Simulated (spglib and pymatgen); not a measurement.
Pr₃BWO₉: a form to analyse

Space group P6₃ (No. 173); a = b = 8.8498 Å, c = 5.6310 Å, α = β = 90.00°, γ = 120.00°

```csv
atom,site,symmetry,x,y,z
Pr,6c,1,0.3572,0.0818,0.2016
B,2a,3..,0.0000,0.0000,0.3646
W,2b,3..,0.3333,0.6667,0.2444
O,6c,1,0.1275,0.1744,0.3567
O,6c,1,0.2042,0.4684,0.0415
O,6c,1,0.1369,0.5200,0.4670
```

Q: List the strongest reflections for Cu Kα radiation (λ = 1.54184 Å).

A: Simulated powder pattern, Cu Kα, λ = 1.54184 Å (kinematic, ideal powder, no thermal factors, no anomalous dispersion; the 30 strongest lines at most, above 1 %, up to 2θ = 90°):

```json
[
 {"2θ (°)": "11.55", "d (Å)": "7.664", "I/Imax (%)": "12", "hkl": "(1 0 -1 0)"},
 {"2θ (°)": "19.56", "d (Å)": "4.538", "I/Imax (%)": "13", "hkl": "(1 0 -1 1)"},
 {"2θ (°)": "23.21", "d (Å)": "3.832", "I/Imax (%)": "18", "hkl": "(2 0 -2 0)"},
 {"2θ (°)": "25.60", "d (Å)": "3.479", "I/Imax (%)": "83", "hkl": "(1 1 -2 1)"},
 {"2θ (°)": "28.17", "d (Å)": "3.168", "I/Imax (%)": "100", "hkl": "(2 0 -2 1)"},
 {"2θ (°)": "30.87", "d (Å)": "2.897", "I/Imax (%)": "18", "hkl": "(1 2 -3 0)+(2 1 -3 0)"},
 {"2θ (°)": "31.78", "d (Å)": "2.816", "I/Imax (%)": "24", "hkl": "(0002)"},
 {"2θ (°)": "34.83", "d (Å)": "2.576", "I/Imax (%)": "27", "hkl": "(2 1 -3 1)+(1 2 -3 1)"},
 {"2θ (°)": "35.13", "d (Å)": "2.555", "I/Imax (%)": "24", "hkl": "(3 0 -3 0)"},
 {"2θ (°)": "39.73", "d (Å)": "2.269", "I/Imax (%)": "11", "hkl": "(2 0 -2 2)"},
 {"2θ (°)": "42.53", "d (Å)": "2.126", "I/Imax (%)": "20", "hkl": "(1 3 -4 0)+(3 1 -4 0)"},
 {"2θ (°)": "43.97", "d (Å)": "2.059", "I/Imax (%)": "5.6", "hkl": "(2 2 -4 1)"},
 {"2θ (°)": "44.89", "d (Å)": "2.019", "I/Imax (%)": "25", "hkl": "(1 2 -3 2)+(2 1 -3 2)"},
 {"2θ (°)": "45.62", "d (Å)": "1.989", "I/Imax (%)": "16", "hkl": "(1 3 -4 1)+(3 1 -4 1)"},
 {"2θ (°)": "48.09", "d (Å)": "1.892", "I/Imax (%)": "29", "hkl": "(3 0 -3 2)"},
 {"2θ (°)": "52.01", "d (Å)": "1.758", "I/Imax (%)": "6.7", "hkl": "(3 2 -5 0)+(2 3 -5 0)"},
 {"2θ (°)": "52.61", "d (Å)": "1.740", "I/Imax (%)": "5.2", "hkl": "(2 2 -4 2)"},
 {"2θ (°)": "52.99", "d (Å)": "1.728", "I/Imax (%)": "12", "hkl": "(1 1 -2 3)"},
 {"2θ (°)": "54.06", "d (Å)": "1.696", "I/Imax (%)": "13", "hkl": "(1 3 -4 2)+(3 1 -4 2)"},
 {"2θ (°)": "54.43", "d (Å)": "1.686", "I/Imax (%)": "17", "hkl": "(2 0 -2 3)"},
 {"2θ (°)": "54.69", "d (Å)": "1.678", "I/Imax (%)": "34", "hkl": "(3 2 -5 1)+(2 3 -5 1)"},
 {"2θ (°)": "58.60", "d (Å)": "1.575", "I/Imax (%)": "6.7", "hkl": "(2 1 -3 3)+(1 2 -3 3)"},
 {"2θ (°)": "62.25", "d (Å)": "1.491", "I/Imax (%)": "6.7", "hkl": "(3 2 -5 2)+(2 3 -5 2)"},
 {"2θ (°)": "62.83", "d (Å)": "1.479", "I/Imax (%)": "17", "hkl": "(5 0 -5 1)"},
 {"2θ (°)": "73.53", "d (Å)": "1.288", "I/Imax (%)": "6.7", "hkl": "(2 4 -6 2)+(4 2 -6 2)"},
 {"2θ (°)": "73.85", "d (Å)": "1.283", "I/Imax (%)": "12", "hkl": "(3 2 -5 3)+(2 3 -5 3)"},
 {"2θ (°)": "77.83", "d (Å)": "1.227", "I/Imax (%)": "9.0", "hkl": "(5 2 -7 0)+(2 5 -7 0)"},
 {"2θ (°)": "80.98", "d (Å)": "1.187", "I/Imax (%)": "8.3", "hkl": "(5 0 -5 3)"},
 {"2θ (°)": "82.12", "d (Å)": "1.174", "I/Imax (%)": "5.2", "hkl": "(3 1 -4 4)+(1 3 -4 4)"},
 {"2θ (°)": "86.51", "d (Å)": "1.125", "I/Imax (%)": "11", "hkl": "(5 2 -7 2)+(2 5 -7 2)"}
]
```

Structure: Materials Project mp-558051, relaxed with DFT. Worked out with spglib and pymatgen to 0.01 Å.
